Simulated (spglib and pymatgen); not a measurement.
# Hf9Re4O3 in P6₃/mmc

```cif
data_Hf18O6Re8
_chemical_formula_sum 'Hf18 Re8 O6'
_space_group_name_H-M_alt 'P63/mmc'
_space_group_IT_number 194
_space_group_name_Hall '-P 6c 2c'
_cell_length_a 8.40929
_cell_length_b 8.40929
_cell_length_c 8.49124
_cell_angle_alpha 90.000
_cell_angle_beta 90.000
_cell_angle_gamma 120.000
loop_
_atom_site_label
_atom_site_type_symbol
_atom_site_symmetry_multiplicity
_atom_site_Wyckoff_symbol
_atom_site_fract_x
_atom_site_fract_y
_atom_site_fract_z
_atom_site_occupancy
Hf1 Hf 6 h 0.09596 0.54798 0.25000 1
Hf2 Hf 12 k 0.40384 0.20192 0.06136 1
Re1 Re 6 h 0.11016 0.22032 0.25000 1
Re2 Re 2 a 0.00000 0.00000 0.00000 1
O1 O 6 g 0.50000 0.50000 0.50000 1
```

Q: Do the factor-group analysis of the Γ-point phonons.

A: Point group 6/mmm, 32 atoms in the primitive cell, 96 modes. Γ = 4A1g + 3A2g + 4B1g + B2g + 5E1g + 7E2g + 2A1u + 7A2u + 4B1u + 7B2u + 11E1u + 9E2u. Acoustic: A2u + E1u. IR active: 6A2u + 10E1u. Raman active: 4A1g + 5E1g + 7E2g. Silent: 3A2g + 4B1g + B2g + 2A1u + 4B1u + 7B2u + 9E2u. (Labels as in phonopy's character tables, standard setting.)

Structure: Materials Project mp-1212448, relaxed with DFT. By spglib and pymatgen, symprec 0.01 Å.
